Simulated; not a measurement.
By hand: energy of one form of BeSe over another

We look at the energy of one form of BeSe over another. The value is E(A) − E(B), in meV per atom.

A: BeSe (wurtzite, P6₃mc), 4 atoms in the cell; this is a structure built by hand that this text hasn't matched to a measured one.
```yaml
crystal:
  lattice:
    - [3.65012, 0.00000, 0.00000]
    - [-1.82506, 3.16110, 0.00000]
    - [0.00000, 0.00000, 6.01946]
  atoms:
    - { symbol: Be, position: [0.33333, 0.66667, 0.99949] }
    - { symbol: Se, position: [0.66667, 0.33333, 0.12551] }
    - { symbol: Be, position: [0.66667, 0.33333, 0.49949] }
    - { symbol: Se, position: [0.33333, 0.66667, 0.62551] }
```

B: BeSe (zinc blende, F-43m), 2 atoms in the cell. Conventional cell: a = b = c = 5.1776 Å, α = β = γ = 90.00°.

Method: PAW, neutral cells at 0 K with nuclei at rest, on structures from PBE. The program runs with its PAW set soft_1. Other levels take these structures. The lattices are those relaxed with PBE, so at other levels the solids can be strained, which adds to the spread. A dispersion term (D3(BJ), or D4 for r2SCAN) was computed beside these levels and is taken off wherever the name lacks it.

Total energies of the cells in eV, at zero smearing width. They compare only within one column; the weights balance every element.

| cell | atoms | weight | PBE | PBE+D3(BJ) |
|---|---|---|---|---|
| A: BeSe (wurtzite) | 4 | +1 | -11126.86987 | -11128.10344 |
| B: BeSe (zinc blende) | 2 | −2 | -5563.44713 | -5564.06546 |

PBE: (-11126.86987) − 2 × (-5563.44713) = 0.024 eV; dividing by 4 atoms gives 6 meV/atom.

PBE+D3(BJ): (-11128.10344) − 2 × (-5564.06546) = 0.027 eV; dividing by 4 atoms gives 7 meV/atom.

What follows from the PBE value: Against the thermal energy at 300 K, k_BT = 25.9 meV, the difference of 6.1 meV per atom is 0.24 k_BT. To turn the order at 1000 K, where k_BT = 86.2 meV, the higher one would need 0.071 k_B per atom more entropy.
